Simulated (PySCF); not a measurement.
Gas-phase reaction: GeSe + 4 H + 2 SeF6 = 3 SeF4 + GeH4

Method: PySCF energies (xtb for GFN2) plus ideal-gas RRHO corrections (1 bar). † marks an energy on the PBE0/def2-TZVP geometry and frequencies; other levels use their own. MP2 freezes the core. 6-31G* has spherical d functions here. Open shells (unrestricted): H (multiplicity 2); the rest are closed-shell singlets. GFN2 has no spin-polarisation term. B3LYP is the form with VWN-RPA correlation. Ge, Se: all electrons, no relativistic terms. MP2 isn't extrapolated to the basis-set limit. Warning, point group unlike the PBE0 one: SeF4 (GFN2-xTB).

| level | ΔH°(298 K), kJ |
|---|---|
| B3LYP/6-31G* | -979 |
| B3LYP/def2-TZVP† | ___ |
| GFN2-xTB | -1181 |
| MP2/def2-TZVPP† | -851 |
| ωB97M-V/def2-TZVP† | ___ |
| ωB97X-V/def2-TZVP† | ___ |

Q: Fill in the missing entries.

A: 
- B3LYP/def2-TZVP†, ΔH°(298 K), kJ: -1036
- ωB97M-V/def2-TZVP†, ΔH°(298 K), kJ: -971
- ωB97X-V/def2-TZVP†, ΔH°(298 K), kJ: -972
